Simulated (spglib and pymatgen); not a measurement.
## LaBi3 structure problem

Space group Pm-3m (No. 221); a = 5.012 Å, b = 5.012 Å, c = 5.012 Å, α = 90.00°, β = 90.00°, γ = 90.00°

```tsv
atom	site	symmetry	x	y	z
La	1a	m-3m	0.0000	0.0000	0.0000
Bi	3c	4/mm.m	0.0000	0.5000	0.5000
```

Which reflections appear in the electron diffraction pattern down [100]?

one of each Friedel pair, out to 0.89 1/Å (kinematic intensities, thin crystal, no double diffraction; above 0.5 % of the strongest):

```tsv
hkl	g (1/Å)	d (Å)	I (%)
020	0.399	2.506	100
002	0.399	2.506	100
022	0.564	1.772	55
0 2 -2	0.564	1.772	55
040	0.798	1.253	27
004	0.798	1.253	27
042	0.892	1.121	21
0 4 -2	0.892	1.121	21
024	0.892	1.121	21
0 2 -4	0.892	1.121	21
```

Structure: Materials Project mp-867248, relaxed with DFT. (spglib and pymatgen; tolerance 0.01 Å.)
